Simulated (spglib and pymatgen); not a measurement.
## Tm6Al7Cu16: a form to analyse

A powder of Tm6Al7Cu16 is cubic.

Simulated powder pattern, Cu Kα, λ = 1.54184 Å (kinematic, ideal powder, no thermal factors, no anomalous dispersion; the 18 strongest lines at most, above 1 %, up to 2θ = 90°):

```tsv
2θ (°)	I/Imax (%)
25.43	68
32.15	17
33.01	14
36.26	31
38.55	100
42.12	97
44.81	20
49.24	7.6
53.96	18
58.41	15
62.66	18
65.24	23
66.75	15
70.73	9.5
74.60	8.9
76.99	12
78.41	17
82.16	22
```

### Question
Assign Miller indices and find the cell.

### Answer
With 1/d² = (h² + k² + l²)/a², the values of sin²θ stand in the ratios 12 : 19 : 20 : 24 : 27 : 32 : 36 : 43 : 51 : 59 : 67 : 72 : 75 : 83 : 91 : 96 : 99 : 107. Centring F, a = 12.135 Å, b = 12.135 Å, c = 12.135 Å, α = 90.00°, β = 90.00°, γ = 90.00°. Lines: 25.43° (222), 32.15° (331), 33.01° (420), 36.26° (422), 38.55° (511)+(333), 42.12° (440), 44.81° (600)+(442), 49.24° (533), 53.96° (551)+(711), 58.41° (731)+(553), 62.66° (733), 65.24° (822)+(660), 66.75° (555)+(751), 70.73° (753)+(911), 74.60° (931), 76.99° (844), 78.41° (933)+(771), 82.16° (951)+(773). The structure behind the pattern has space group Fm-3m (No. 225); the lines alone need not fix it.

Coordinates from mp-980195 of the Materials Project (computed, not measured). By spglib and pymatgen, symprec 0.01 Å.
